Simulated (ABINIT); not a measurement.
Input and output of a self-consistent single point for LiCl (I4mm, 2 atoms in the cell) (ABINIT).

Method: PBEsol, norm-conserving pseudopotentials (PseudoDojo nc-sr-04 PBEsol standard) (plane waves; ABINIT 10.0.3).

The change in words: 1 x 1 x 1 supercell, one Li atom moved by 0.02 angstrom along z. Reference geometry:
```
LiCl
1.0
    0.00000     2.57771     2.57771
    2.57771     0.00000     2.57771
    2.57771     2.57771     0.00000
Li Cl
1 1
Direct
  0.00000   0.00000   0.00000
  0.50000   0.50000   0.50000
```

Reference input (self-consistent single point, DFT, PBEsol, plane waves, norm-conserving pseudopotentials (PseudoDojo nc-sr-04 PBEsol standard)): pseudos = [Li.upf, Cl.upf]; ecut = 37 Ha; occopt = 3; tsmear = 0.05 eV; ngkpt = 7 7 7; nshiftk = 1; shiftk = 0 0 0; potentials = PseudoDojo nc-sr-04 PBEsol standard; nband = 10; kptopt = 1; nstep = 80; tolvrs = 1e-12. This run's input differs from it in these lines:

```diff
@@ -5,4 +5,4 @@
 rprim
-         0.0000000000    0.7071067812    0.7071067812
-         0.7071067812    0.0000000000    0.7071067812
+        -0.0000000000    0.7071067812    0.7071067812
+         0.7071067812   -0.0000000000    0.7071067812
          0.7071067812    0.7071067812    0.0000000000
@@ -13,3 +13,3 @@
 xred
-         0.0000000000    0.0000000000    0.0000000000
+         0.0038790000    0.0038790000    0.9961210000
          0.5000000000    0.5000000000    0.5000000000
```

Log, with long lists cut:

```
--- !BeginCycle
solver: {iscf: 7, nstep: 80, nline: 4, wfoptalg: 0, }
tolerances: {tolvrs: 1.00E-12, }
...

     iter   Etot(hartree)      deltaE(h)  residm     vres2
 ETOT  1  -23.635022722341    -2.364E+01 5.284E-02 2.499E+01
 ETOT  2  -23.647279166869    -1.226E-02 2.842E-03 2.612E+00
 ETOT  3  -23.647615077963    -3.359E-04 5.831E-04 6.518E-02
 ETOT  4  -23.647617930918    -2.853E-06 1.580E-04 2.786E-03
 ETOT  5  -23.647618007407    -7.649E-08 5.280E-05 2.155E-05
 ETOT  6  -23.647618008267    -8.601E-10 8.192E-05 5.655E-07
 ETOT  7  -23.647618008288    -2.093E-11 2.667E-05 1.227E-08
 ETOT  8  -23.647618008289    -1.034E-12 4.138E-05 1.850E-10
 ETOT  9  -23.647618008289     7.461E-14 1.304E-05 1.340E-11
 ETOT 10  -23.647618008289    -1.279E-13 2.034E-05 1.216E-13
 At SCF step   10       vres2   =  1.22E-13 < tolvrs=  1.00E-12 =>converged.

 Cartesian components of stress tensor (hartree/bohr^3)
  sigma(1 1)=  5.78534420E-05  sigma(3 2)=  0.00000000E+00
  sigma(2 2)=  5.78534420E-05  sigma(3 1)=  0.00000000E+00
  sigma(3 3)=  5.73278755E-05  sigma(2 1)=  0.00000000E+00

 ----iterations are completed or convergence reached----

 reduced coordinates (array xred) for    2 atoms
       0.003879000000      0.003879000000      0.996121000000
       0.500000000000      0.500000000000      0.500000000000
 cartesian forces (eV/Angstrom) at end:
    1      0.00000000000000    -0.00000000000000    -0.01226093405543
    2     -0.00000000000000     0.00000000000000     0.01226093405543
 frms,max,avg= 7.0788536E-03 1.2260934E-02   0.000E+00  0.000E+00  2.261E-06 e/A
   [... lines left out ...]
 Fermi (or HOMO) energy (eV) =   2.18484   Average Vxc (eV)=  -8.90241
   [... lines left out ...]
total_energy        : -2.36476180082888E+01
total_energy_eV     : -6.43484410998196E+02
band_energy         : -4.32181718168675E+00
...

-Cartesian components of stress tensor (GPa)         [Pressure= -1.6970E+00 GPa]
- sigma(1 1)=  1.70210674E+00  sigma(3 2)=  0.00000000E+00
- sigma(2 2)=  1.70210674E+00  sigma(3 1)=  0.00000000E+00
- sigma(3 3)=  1.68664404E+00  sigma(2 1)=  0.00000000E+00

 Calculation completed.
```

The run converged in 10 iterations. Against the reference run the free energy stays essentially unchanged (within 1 meV/atom), the pressure stays at -1.70 GPa, the largest force goes from 0.000 to 0.012 eV/Å and the gap on the mesh stays at 6.044 eV.

The starting cell has typed, rounded lattice constants, without a prior relaxation at this level. Its lattice was rescaled by up to half a per cent. For this run, on top of that: 1 x 1 x 1 supercell, one Li atom moved by 0.02 angstrom along z.

Cost on one core of a shared machine: roughly 40 s.
